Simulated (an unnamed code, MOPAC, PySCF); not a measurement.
Potential energy curve for Be₂, singlet.

Methods: UKS-PBE = unrestricted PBE/aug-cc-pVTZ (unnamed code); UKS-LDA (SVWN5)/6-31G* = PySCF with unrestricted LDA (SVWN5)/6-31G*, spherical d; MRCISD+Q = FIC MRCISD+Q on CASSCF(4,8)/aug-cc-pVTZ, frozen core in the unnamed code; FCI = full CI/aug-cc-pVTZ, frozen core (unnamed code); AM1, restricted, heats of formation (MOPAC).

Energies are in eV, each relative to the lowest point of its own curve near equilibrium.

| R / Å | UKS-PBE | UKS-LDA (SVWN5)/6-31G* | MRCISD+Q | FCI | AM1 |
|---|---|---|---|---|---|
| 1.89 | 0.484 | 0.579 | 0.618 | 0.601 | 0.307 |
| 2.02 | 0.220 | 0.282 | 0.285 | 0.288 | 0.000 |
| 2.15 | 0.070 | 0.112 | 0.109 | 0.117 | 2.692 |
| 2.26 | 0.014 | 0.032 | 0.037 | 0.043 | 2.606 |
| 2.38 | 0.000 | 0.001 | 0.005 | ___ | 2.527 |
| 2.40 | 0.001 | 0.000 | 0.003 | 0.005 | 2.516 |
| 2.52 | 0.016 | 0.011 | 0.000 | 0.000 | 2.464 |
| 2.64 | 0.043 | 0.043 | 0.008 | 0.006 | 2.431 |
| 2.67 | 0.051 | 0.053 | 0.010 | 0.009 | 2.426 |
| 2.78 | 0.086 | 0.094 | 0.020 | 0.019 | 2.416 |
| 2.91 | 0.130 | 0.146 | 0.031 | 0.030 | 2.418 |
| 3.09 | 0.190 | 0.218 | 0.041 | 0.042 | 2.440 |
| 3.43 | 0.284 | 0.335 | 0.048 | 0.055 | 2.510 |
| 3.77 | 0.347 | 0.422 | 0.051 | 0.061 | 2.587 |
| 4.15 | 0.389 | 0.487 | 0.055 | ___ | 2.657 |
| 4.50 | ___ | 0.526 | 0.059 | 0.072 | 2.701 |
| 5.11 | 0.427 | 0.564 | 0.065 | 0.079 | 2.741 |
| 5.55 | 0.432 | 0.577 | 0.068 | 0.083 | 2.751 |
| 6.19 | ___ | 0.585 | ___ | 0.086 | 2.755 |
| 6.83 | 0.437 | 0.587 | 0.072 | ___ | 2.753 |
| 7.43 | 0.438 | 0.587 | 0.073 | 0.088 | 2.752 |

Q: Fill in the missing entries.

A: 
- 2.38, FCI: 0.008
- 4.15, FCI: 0.067
- 4.50, UKS-PBE: 0.410
- 6.19, UKS-PBE: 0.436
- 6.19, MRCISD+Q: 0.071
- 6.83, FCI: 0.087

The unrestricted determinant behind UKS-PBE is spin-contaminated at 1.89 to 2.52 Å (<S²> up to 0.7, against 0.00 for a pure singlet). The unrestricted determinant behind UKS-LDA (SVWN5)/6-31G* is spin-contaminated at 1.89 to 2.02 Å (<S²> up to 0.5, against 0.00 for a pure singlet). Also computed but left out beside FCI, since their determinant holds another spin at the minimum (<S²> over 0.7 above the pure value): UHF, UMP2, UMP2/6-31G*.
